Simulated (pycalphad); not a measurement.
# Phase fractions of Cu-22.1Al (at.%)

All values are pycalphad results on the COST 507 light-alloy database (1999) (1 atm), not direct measurements. The data set is of 1999 and partly superseded. Phase fractions are per mole of atoms. Kinetics are ignored, which matters at the lower temperatures.

| T (°C) | LIQUID | BCC_A2 | FCC_A1 | GAMMA_D83 |
|---|---|---|---|---|
| 677 | - | 1.000 | - | - |
| 577 | - | 0.720 | 0.280 | - |
| 477 | - | - | 0.775 | 0.225 |
| 377 | - | - | 0.702 | 0.298 |
| 277 | - | - | 0.638 | 0.362 |

Database names, with the compositions (at.%) that they take in these runs: GAMMA_D83: Cu 69 Al 31. FCC_A1 is fcc; BCC_A2 is bcc.
